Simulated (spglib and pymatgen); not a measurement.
**Ba2NdTlCu2O7: one structure**

Space group Pmm2 (No. 25); a = 3.9290 Å, b = 12.8817 Å, c = 3.9482 Å, α = β = γ = 90.00°

```csv
atom,site,symmetry,x,y,z
Ba,2h,m..,0.5000,0.2051,0.5038
Nd,1d,mm2,0.5000,0.5000,0.5001
Tl,1a,mm2,0.0000,0.0000,0.0684
Cu,2g,m..,0.0000,0.3641,0.0001
O,2h,m..,0.5000,0.3808,0.0014
O,2g,m..,0.0000,0.3802,0.5000
O,2g,m..,0.0000,0.1665,0.9922
O,1c,mm2,0.5000,0.0000,0.3884
```

Task: With the formal charges Ba +2, Nd +3, Tl +3, Cu +2, O -2, give the electrostatic site potentials and the Ewald energy per formula unit.

Result: Ewald energy -317.71 eV per Ba2NdTlCu2O7 (-30654 kJ/mol). Potentials: Ba (2h) -18.43 V, Nd (1d) -29.75 V, Tl (1a) -26.25 V, Cu (2g) -26.94 V, O (2h) 19.82 V, O (2g at 0.000, 0.380, 0.500) 19.80 V, O (2g at 0.000, 0.167, 0.992) 20.41 V, O (1c) 22.91 V (zero of potential: the cell average). This is the point-charge term alone, without repulsion, polarisation or covalency.

Structure: Materials Project mp-1228402, relaxed with DFT. (spglib and pymatgen; tolerance 0.01 Å.)
